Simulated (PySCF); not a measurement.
Gas-phase reaction: 3 SiOCl2 + Si3O3 → 3 O2 + 6 SiCl

Computed with PySCF (xtb for GFN2) and rigid-rotor harmonic-oscillator thermochemistry at 1 bar. † marks an energy on the PBE0/def2-TZVP geometry and frequencies; other levels use their own. MP2 freezes the core. 6-31G* has spherical d functions here. Open shells (unrestricted): O2 (multiplicity 3), SiCl (multiplicity 2, electronic degeneracy 4); the rest are closed-shell singlets. GFN2 has no spin-polarisation term. Spin-orbit splitting is ignored; it lowers the true energy and changes the entropy of SiCl. B3LYP is the form with VWN-RPA correlation. SiOCl2, Si3O3: computed as isolated molecules; such fragments, hydroxides, amides, oligomers or adducts are transient or little studied in the gas. MP2 isn't extrapolated to the basis-set limit; its ΔH°(298 K) is 2821.5 kJ in def2-SVP and 3144.9 kJ in def2-TZVPP. The harmonic model lacks anharmonicity and excited electronic states, which grow with temperature; levels with a mode under 35 cm⁻¹ are left out. Soft modes under 120 cm⁻¹ make the harmonic entropy rough for Si3O3.

| level | ΔE electronic, kJ | ΔH°(298 K), kJ | ΔS°(298 K), J/K | ΔG°(600 K), kJ |
|---|---|---|---|---|
| B3LYP/6-31G* | 2630 | 2604 | 812 | 2118 |
| BLYP/def2-TZVP† | 2743 | 2716 | 812 | 2230 |
| GFN2-xTB | 4092 | 4061 | 813 | 3575 |
| HF/def2-TZVP† | 2458 | 2431 | 812 | 1946 |
| M06-2X/def2-TZVP† | 3003 | 2976 | 812 | 2491 |
| MP2/def2-SVP† | 2848 | 2822 | 812 | 2336 |
| MP2/def2-TZVPP† | 3172 | 3145 | 812 | 2659 |
| PBE0/def2-QZVP† | 2841 | 2814 | 812 | 2329 |
| r2SCAN/def2-TZVP† | 2907 | 2881 | 812 | 2395 |
| LDA/def2-TZVP† | 3152 | 3126 | 812 | 2640 |
ΔH° is lowest at HF/def2-TZVP† and highest at GFN2-xTB. No reference value is set beside these.
